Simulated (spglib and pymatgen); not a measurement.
Total pair distribution g(r) of the ideal crystal, all pairs weighted alike, broadened by a Gaussian of σ = 0.08 Å:

(r (Å), g(r)): (1.9, 0.00); (2.0, 0.03); (2.1, 0.46); (2.2, 1.81); (2.3, 1.97); (2.4, 1.01); (2.5, 1.54); (2.6, 2.87); (2.7, 2.71); (2.8, 2.74); (2.9, 1.32); (3.0, 0.49); (3.1, 0.22); (3.2, 0.29); (3.3, 0.32); (3.4, 0.40); (3.5, 0.96); (3.6, 1.27); (3.7, 0.51); (3.8, 0.29); (3.9, 0.73); (4.0, 0.88); (4.1, 1.14); (4.2, 1.27); (4.3, 1.31); (4.4, 1.14); (4.5, 1.20); (4.6, 1.20); (4.7, 0.85); (4.8, 0.99); (4.9, 1.09); (5.0, 1.31); (5.1, 0.89); (5.2, 0.58); (5.3, 0.68); (5.4, 1.18); (5.5, 1.53); (5.6, 1.23); (5.7, 1.27); (5.8, 1.13); (5.9, 0.93); (6.0, 0.98)

Task: Which structure gives this pair distribution?
A. MnNbP, Pnma (No. 62), a = 6.2595 Å, b = 3.5096 Å, c = 7.5018 Å, α = β = γ = 90.00°
B. NbCrP, Pnma (No. 62), a = 6.2885 Å, b = 3.5361 Å, c = 7.4214 Å, α = β = γ = 90.00°
C. CoPS, P2₁3 (No. 198), a = b = c = 5.4016 Å, α = β = γ = 90.00°
D. NbCoP, Pnma (No. 62), a = 6.1306 Å, b = 3.5855 Å, c = 6.9307 Å, α = β = γ = 90.00°

Result: D, NbCoP, Pnma (No. 62), a = 6.1306 Å, b = 3.5855 Å, c = 6.9307 Å, α = β = γ = 90.00°

Other candidates: CoPS, DFT-relaxed, Materials Project mp-1226003; NbCrP, DFT-relaxed, Materials Project mp-20144; MnNbP, DFT-relaxed, Materials Project mp-20335.

Coordinates from mp-21449 of the Materials Project (computed, not measured). Worked out with spglib and pymatgen to 0.01 Å.
